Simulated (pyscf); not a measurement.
HO–SiH₃ (SMILES O[SiH3]) + H₃Ge–Br (SMILES [GeH3][Br]) → H₃Si–O–GeH₃ (SMILES [SiH3][O][GeH3]) + HBr (SMILES Br), a four-centre exchange (singlet surface; H–O, Br–Ge broken, Ge–O, Br–H formed). Single points on ωB97X-D3(BJ)/def2-SVP structures (PySCF, gas phase). Energies in kJ/mol from the separated reactants.

GFN2-xTB: tblite. 

Quick GFN2-xTB single points give ΔE‡ = 79.5 kJ/mol and ΔE = +71.3 kJ/mol. What does ωB97M-D3(BJ)/def2-TZVP give, and how far is the quick result from it?

ωB97M-D3(BJ)/def2-TZVP gives ΔE‡ = 83.8 kJ/mol and ΔE = +43.0 kJ/mol. GFN2-xTB lies 4.3 kJ/mol under it in the barrier and 28.3 kJ/mol over it in the reaction energy, so on this step it does not hold to within 12.6 kJ/mol. ωB97M-D3(BJ)/def2-TZVP has limits of its own. On the reactant side the descent ends in a complex (not fully relaxed), 21.4 kJ/mol under the separated species and 103.4 kJ/mol under the saddle at ωB97X-D3(BJ)/def2-TZVP. On the product side the descent ends in a complex (not fully relaxed), 21.6 kJ/mol under the separated species and 54.2 kJ/mol under the saddle at ωB97X-D3(BJ)/def2-TZVP. One saddle was located; it need not be the lowest between these sides. In the def2 sets elements up to Kr have no core potential.
